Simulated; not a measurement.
System: ZrSe2 (1T monolayer).

The cell holds 3 atoms: 1 Zr and 2 Se. Its edges and angles: a = 3.764 Å, b = 3.764 Å, c = 29.600 Å, α = 90.0°, β = 90.0°, γ = 120.0°. Vacuum lies along c.

```xyz
3
Lattice="3.7637 0.0000 0.0000 -1.8818 3.2594 0.0000 0.0000 0.0000 29.6000" Properties=species:S:1:pos:R:3
Zr    0.0000    0.0000   14.8000
Se    0.0000    2.1729   16.3881
Se    1.8818    1.0865   13.2119
```

The structure was relaxed with PBE-D3(BJ). In the band run's own cell and settings the largest force is 0.08 eV/Å. The runs that relaxed it are not among those shown.

Gaps computed with an electronic-structure code without a self-energy: PBE 0.40 eV, PBE+SOC 0.24 eV and HSE06 1.06 eV.

**Question.** Estimate the G0W0@PBE gap with 6×6×1 mesh, 535 empty bands, screening to 75 eV, PAW set soft_1 files.

About 1.20 eV: on its mesh the run moves the gap from 0.40 eV by +0.80 eV. Among the scalar-relativistic levels given, HSE06 is nearest (−0.14 eV). Spin-orbit coupling is not in that value; its −0.16 eV at the PBE level would bring it to about 1.05 eV. Bands and cutoff are finite, so the gap is not at the basis limit. The miss can reach some tenths of an eV and take either sign; the mesh is an error of its own. The mesh in the plane is coarse for a sheet; gap and any exciton binding can still move on denser ones. The many-body steps are scalar-relativistic: spin-orbit coupling is not in them.

Wall times in the study that this comes from, which may hold more runs than are used here (ZrSe2, 3 atoms, k-mesh 6×6×1, cutoff 420 eV), all on 8 threads of Arm Neoverse V1, shared host:

| run | level | empty bands | screening cutoff | frequencies | wall time |
| --- | --- | --- | --- | --- | --- |
| SCF and bands | PBE | – | – | – | 1.9 s |
| G0W0 | PBE | 535 | 75 eV | contour deformation | 2.3 min |
| SCF and bands | HSE06 | – | – | – | 37 s |
| SCF and bands | PBE, spin-orbit | – | – | – | 8.2 s |

[Paths, hosts, dates, memory and timing lines, banners, echoed tables and standing remarks are left out of the program output.]

[Logs are printed without paths, hosts, clocks, repeated set-up lines and the standing remarks that a program may print on its own settings, such as how far it seeks lower states.]

[Runs of the session that timed out or met a known fault of the program may be left out.]

[Cells called generated may have been cut or substituted from an entry of the Crystallography Open Database or the Materials Project.]

[Hosts, paths, dates, database ids (printed as entryN), source tags and the programs' standing remarks are cut or masked in the printed files.]
